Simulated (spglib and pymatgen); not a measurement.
Simulated powder pattern, Fe Kα, λ = 1.93735 Å (kinematic, ideal powder, no thermal factors, no anomalous dispersion; the 14 strongest lines at most, above 1 %, up to 2θ = 90°):

```csv
2θ (°),I/Imax (%)
26.11,23
28.50,14
29.81,14
39.04,18
46.06,77
51.30,98
53.72,17
55.07,100
55.84,46
71.39,7.9
80.54,6.8
81.93,16
85.32,15
89.26,46
```

Q: Pick the candidate that matches the pattern.
(A) TaMn2, P6₃/mmc (No. 194), a = b = 4.9517 Å, c = 7.8692 Å, α = β = 90.00°, γ = 120.00°
(B) TaAs, I4₁md (No. 109), a = b = 3.4436 Å, c = 11.7359 Å, α = β = γ = 90.00°
(C) TaS2, R3m, hexagonal axes (No. 160), a = b = 3.3376 Å, c = 18.9852 Å, α = β = 90.00°, γ = 120.00°
(D) MnGe, P2₁3 (No. 198), a = b = c = 4.7250 Å, α = β = γ = 90.00°

A: A, TaMn2, P6₃/mmc (No. 194), a = b = 4.9517 Å, c = 7.8692 Å, α = β = 90.00°, γ = 120.00°

Other candidates: TaS2, DFT-relaxed, Materials Project mp-10014; TaAs, DFT-relaxed, Materials Project mp-1936; MnGe, DFT-relaxed, Materials Project mp-1078464.

Structure: Materials Project mp-12678, relaxed with DFT. Worked out with spglib and pymatgen to 0.01 Å.
